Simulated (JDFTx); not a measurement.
YGe(110) slab cut from bulk YGe (space group Cmcm, indices of the conventional cell, lattice of the Materials Project entry mp-9971, not re-optimised): 8 atoms in 8 planes, a 1x1 cell of 22.83 Å² (|a| = 3.955, |b| = 5.774 Å), 7.1 Å between the outermost planes, Ge outermost, slab composition Y4Ge4, cell height 23.3 Å, 6×4×1 k mesh, Fermi smearing 0.01 Ha, no spin polarisation. Whether this polymorph is the ambient one wasn't checked.

Profiles through the double layer of this slab, charged, in CANDLE, water, 0.5 M NaF; PBE, GBRV ultrasoft potentials, plane waves to 20/100 Ha, a modified build of JDFTx. z is the height above the outermost atoms, φ the plane-averaged electrostatic potential energy of an electron (zero in the bulk liquid), ρ_b the bound charge of solvent and ions, s the cavity shape function (0 in the solid, 1 in the liquid).

| z (Å) | n (e/Å³) | s | φ (eV) | ρ_b (10⁻³ e/Å³) |
|---|---|---|---|---|
| 0.87 | 0.0636 | 0.00 | -1.098 | -10.28 |
| 1.34 | 0.0209 | 0.04 | -0.502 | -4.97 |
| 1.80 | 0.0062 | 0.14 | -0.168 | -0.83 |
| 2.27 | 0.0018 | 0.32 | -0.097 | 0.60 |
| 2.74 | 0.0005 | 0.58 | -0.080 | 0.41 |
| 3.20 | 0.0001 | 0.81 | -0.070 | 0.11 |
| 3.67 | 0.0000 | 0.95 | -0.063 | 0.02 |
| 4.13 | 0.0000 | 1.00 | -0.056 | 0.00 |
| 4.60 | 0.0000 | 1.00 | -0.050 | -0.01 |
| 5.07 | 0.0000 | 1.00 | -0.045 | -0.01 |
| 5.53 | 0.0000 | 1.00 | -0.041 | -0.01 |
| 6.00 | 0.0000 | 1.00 | -0.036 | -0.01 |
| 6.46 | 0.0000 | 1.00 | -0.033 | -0.01 |
| 6.93 | 0.0000 | 1.00 | -0.029 | -0.01 |
| 7.40 | 0.0000 | 1.00 | -0.026 | -0.01 |
| 7.86 | 0.0000 | 1.00 | -0.024 | -0.01 |

Task: Is the electrode positively or negatively charged, and roughly by how much?

Result: Positively: σ = 13.7 μC/cm² per face. The liquid's bound charge is of the opposite sign overall, and far from the surface φ decays with the screening length (4.3 Å).
